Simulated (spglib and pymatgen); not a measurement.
Simulated powder pattern, Co Kα, λ = 1.79026 Å (kinematic, ideal powder, no thermal factors, no anomalous dispersion; the 14 strongest lines at most, above 1 %, up to 2θ = 90°):

```csv
2θ (°),I/Imax (%)
20.64,24
20.74,27
24.02,71
26.97,51
29.01,28
29.98,65
34.31,100
34.98,46
38.59,47
42.21,47
43.11,29
48.12,26
50.18,26
52.94,25
```

Q: Pick the candidate that matches the pattern.
(A) PrSF, P4/nmm, origin choice 1 (No. 129), a = b = 3.9813 Å, c = 6.9619 Å, α = β = γ = 90.00°
(B) PrSBr, P2₁/c (No. 14), a = 7.0846 Å, b = 7.1479 Å, c = 7.0197 Å, α = γ = 90.00°, β = 99.62°
(C) RbPrS2, R-3m, hexagonal axes (No. 166), a = b = 4.2499 Å, c = 23.0577 Å, α = β = 90.00°, γ = 120.00°
(D) PrSm3S4, R-3m, hexagonal axes (No. 166), a = b = 4.0206 Å, c = 39.6542 Å, α = β = 90.00°, γ = 120.00°

A: B, PrSBr, P2₁/c (No. 14), a = 7.0846 Å, b = 7.1479 Å, c = 7.0197 Å, α = γ = 90.00°, β = 99.62°

Other candidates: RbPrS2, DFT-relaxed, Materials Project mp-9362; PrSF, DFT-relaxed, Materials Project mp-3992; PrSm3S4, DFT-relaxed, Materials Project mp-1219738.

Structure: Materials Project mp-1209293, relaxed with DFT. By spglib and pymatgen, symprec 0.01 Å.
